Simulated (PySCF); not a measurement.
Gas-phase reaction: 2 TaCl4NH2 + Cl2 = 2 TaCl5 + 4 H + 2 N

Computed with PySCF and rigid-rotor harmonic-oscillator thermochemistry at 1 bar. † marks an energy on the PBE0/def2-TZVP geometry and frequencies. MP2 and CCSD(T) freeze the core. Open shells (unrestricted): H (multiplicity 2), N (multiplicity 4); the rest are closed-shell singlets. B3LYP is the form with VWN-RPA correlation. Ta: scalar-relativistic def2 core potential, no spin-orbit coupling. TaCl4NH2: computed as isolated molecules; such fragments, hydroxides, amides, oligomers or adducts are transient or little studied in the gas. MP2 isn't extrapolated to the basis-set limit; its ΔH°(298 K) is 1489.9 kJ in def2-SVP and 1615.5 kJ in def2-TZVPP. CCSD(T) isn't extrapolated to the basis-set limit. The harmonic model lacks anharmonicity and excited electronic states, which grow with temperature; levels with a mode under 35 cm⁻¹ are left out. Soft modes under 120 cm⁻¹ make the harmonic entropy rough for TaCl4NH2, TaCl5.

ΔH° and ΔS° at 298 K: B3LYP/def2-TZVP† 1698 kJ, 532 J/K; CCSD(T)/def2-SVP† 1507 kJ, 532 J/K; M06-2X/def2-TZVP† 1692 kJ, 532 J/K; MP2/def2-SVP† 1490 kJ, 532 J/K; MP2/def2-TZVPP† 1616 kJ, 532 J/K.

### Question
With the heat capacities included, give log10 K (1 bar) at 500, 1000, 1200, 1800, 2000 K from B3LYP/def2-TZVP†, CCSD(T)/def2-SVP†, M06-2X/def2-TZVP†, MP2/def2-SVP†, MP2/def2-TZVPP†.

### Answer
| T (K) | B3LYP/def2-TZVP† | CCSD(T)/def2-SVP† | M06-2X/def2-TZVP† | MP2/def2-SVP† | MP2/def2-TZVPP† |
|---|---|---|---|---|---|
| 500 | -149.2 | -129.3 | -148.6 | -127.5 | -140.6 |
| 1000 | -59.5 | -49.6 | -59.2 | -48.7 | -55.2 |
| 1200 | -44.5 | -36.2 | -44.2 | -35.4 | -40.9 |
| 1800 | -19.3 | -13.8 | -19.1 | -13.3 | -16.9 |
| 2000 | -14.2 | -9.3 | -14.1 | -8.8 | -12.1 |
